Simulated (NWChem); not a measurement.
```json
[
 {"": "A", "SMILES": "[CH3][Al]([OH])[I]", "formula": "CH4AlIO", "geometry optimised at": "PBE0/def2-SVP"},
 {"": "B", "SMILES": "[NH]=[W]([F])([F])=[S]", "formula": "WNHSF2", "geometry optimised at": "PBE0/def2-SVP"},
 {"": "C", "SMILES": "[Sn]([I])[Cl]", "formula": "SnICl, singlet", "geometry optimised at": "PBE0/def2-SVP"},
 {"": "D", "SMILES": "C=[C](Cl)[GeH3]", "formula": "C2H5ClGe", "geometry optimised at": "PBE0/def2-SVP"}
]
```

Question: Rank by dipole moment, lowest first, as NWChem gives it at TPSS/def2-SVP; def2 core potentials past Kr. Flexible species stand in one conformer each, which need not be the lowest.

Answer: A (0.99 D), D (1.27 D), B (1.86 D), C (2.84 D)
